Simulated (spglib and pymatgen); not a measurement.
## Nb4VSe8: a form to analyse

```cif
data_Nb8Se16V2
_chemical_formula_sum 'Nb8 V2 Se16'
_space_group_name_H-M_alt 'P63/mmc'
_space_group_IT_number 194
_space_group_name_Hall '-P 6c 2c'
_cell_length_a 6.99517
_cell_length_b 6.99517
_cell_length_c 12.82979
_cell_angle_alpha 90.000
_cell_angle_beta 90.000
_cell_angle_gamma 120.000
loop_
_atom_site_label
_atom_site_type_symbol
_atom_site_symmetry_multiplicity
_atom_site_Wyckoff_symbol
_atom_site_fract_x
_atom_site_fract_y
_atom_site_fract_z
_atom_site_occupancy
Nb1 Nb 2 b 0.00000 0.00000 0.25000 1
Nb2 Nb 6 h 0.50785 0.01570 0.25000 1
V1 V 2 a 0.00000 0.00000 0.00000 1
Se1 Se 4 f 0.66667 0.33333 0.11614 1
Se2 Se 12 k 0.16761 0.33521 0.12134 1
```

Question: Which lines does a powder of this crystal give with Cu Kα radiation (λ = 1.54184 Å)?

Answer: Simulated powder pattern, Cu Kα, λ = 1.54184 Å (kinematic, ideal powder, no thermal factors, no anomalous dispersion; the 30 strongest lines at most, above 1 %, up to 2θ = 90°):

```
2θ (°)  d (Å)  I/Imax (%)          hkl
------  -----  ----------  -----------
13.80   6.415          39       (0002)
14.62   6.058         2.9   (1 0 -1 0)
20.16   4.404         2.5   (1 0 -1 2)
27.81   3.207         3.5       (0004)
29.49   3.029         2.7   (2 0 -2 0)
30.32   2.948          60   (2 0 -2 1)
32.69   2.739          41   (2 0 -2 2)
36.35   2.472          46   (2 0 -2 3)
40.98   2.202         100   (2 0 -2 4)
42.27   2.138         5.6       (0006)
46.38   1.958          13   (2 0 -2 5)
52.31   1.749          49   (2 2 -4 0)
52.38   1.747         6.4   (2 0 -2 6)
54.38   1.687         6.3   (2 2 -4 2)
57.46   1.604          12       (0008)
58.90   1.568          13   (2 0 -2 7)
60.28   1.535         2.6   (2 2 -4 4)
61.67   1.504         7.6   (4 0 -4 1)
63.07   1.474         5.7   (4 0 -4 2)
65.37   1.428         8.1   (4 0 -4 3)
68.52   1.370          21   (4 0 -4 4)
69.43   1.354         7.3   (2 2 -4 6)
72.47   1.304         3.5   (4 0 -4 5)
73.41   1.290         2.2   (2 0 -2 9)
81.42   1.182          26   (2 2 -4 8)
81.47   1.181         4.4  (2 0 -2 10)
82.65   1.167         5.0   (4 0 -4 7)
85.07   1.140         6.3   (4 2 -6 1)
86.32   1.127         4.8   (4 2 -6 2)
88.39   1.106         7.3   (4 2 -6 3)
```

Structure: Materials Project mp-1209978, relaxed with DFT. By spglib and pymatgen, symprec 0.01 Å.
